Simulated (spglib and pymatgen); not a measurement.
Simulated powder pattern, Cu Kα, λ = 1.54184 Å (kinematic, ideal powder, no thermal factors, no anomalous dispersion; the 14 strongest lines at most, above 1 %, up to 2θ = 90°):

```json
[
 {"2θ (°)": "17.23", "I/Imax (%)": "73"},
 {"2θ (°)": "34.86", "I/Imax (%)": "18"},
 {"2θ (°)": "36.47", "I/Imax (%)": "14"},
 {"2θ (°)": "37.89", "I/Imax (%)": "34"},
 {"2θ (°)": "43.17", "I/Imax (%)": "100"},
 {"2θ (°)": "55.61", "I/Imax (%)": "12"},
 {"2θ (°)": "60.66", "I/Imax (%)": "27"},
 {"2θ (°)": "64.70", "I/Imax (%)": "26"},
 {"2θ (°)": "67.51", "I/Imax (%)": "8.3"},
 {"2θ (°)": "71.91", "I/Imax (%)": "8.6"},
 {"2θ (°)": "75.65", "I/Imax (%)": "11"},
 {"2θ (°)": "77.50", "I/Imax (%)": "4.3"},
 {"2θ (°)": "78.12", "I/Imax (%)": "4.6"},
 {"2θ (°)": "80.99", "I/Imax (%)": "12"}
]
```

### Question
To which candidate does the pattern belong?
A. CoPtO2, R-3m, hexagonal axes (No. 166), a = b = 2.8245 Å, c = 17.8182 Å, α = β = 90.00°, γ = 120.00°
B. NaCoO2, P6₃/mmc (No. 194), a = b = 2.8772 Å, c = 10.3899 Å, α = β = 90.00°, γ = 120.00°
C. Na3BrO, Pm-3m (No. 221), a = b = c = 4.5331 Å, α = β = γ = 90.00°
D. NaCoO2, R-3m, hexagonal axes (No. 166), a = b = 2.8814 Å, c = 15.4400 Å, α = β = 90.00°, γ = 120.00°

### Answer
D, NaCoO2, R-3m, hexagonal axes (No. 166), a = b = 2.8814 Å, c = 15.4400 Å, α = β = 90.00°, γ = 120.00°

Other candidates: NaCoO2, DFT-relaxed, Materials Project mp-867515; Na3BrO, DFT-relaxed, Materials Project mp-985586; CoPtO2, DFT-relaxed, Materials Project mp-19210.

Structure: Materials Project mp-18921, relaxed with DFT. Analysis: spglib and pymatgen, 0.01 Å.
